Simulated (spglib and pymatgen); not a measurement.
## Rb$_{2}$TmAgCl$_{6}$: a form to analyse

Space group Fm-3m (No. 225); a = 10.696 Å, b = 10.696 Å, c = 10.696 Å, α = 90.00°, β = 90.00°, γ = 90.00°

```tsv
atom	site	symmetry	x	y	z
Rb	8c	-43m	0.2500	0.2500	0.2500
Tm	4a	m-3m	0.0000	0.0000	0.0000
Ag	4b	m-3m	0.5000	0.5000	0.5000
Cl	24e	4m.m	0.0000	0.0000	0.2429
```

**Question.** Treat the ions as point charges Rb +1, Tm +3, Ag +1, Cl -1: what are the Madelung potentials and the lattice sum per formula unit?

**Answer.** Ewald energy -72.81 eV per Rb2TmAgCl6 (-7025 kJ/mol). Potentials: Rb (8c) -7.25 V, Tm (4a) -22.11 V, Ag (4b) -11.27 V, Cl (24e) 8.92 V (zero of potential: the cell average). This is the point-charge term alone, without repulsion, polarisation or covalency.

Coordinates from mp-1111628 of the Materials Project (computed, not measured). Analysis: spglib and pymatgen, 0.01 Å.
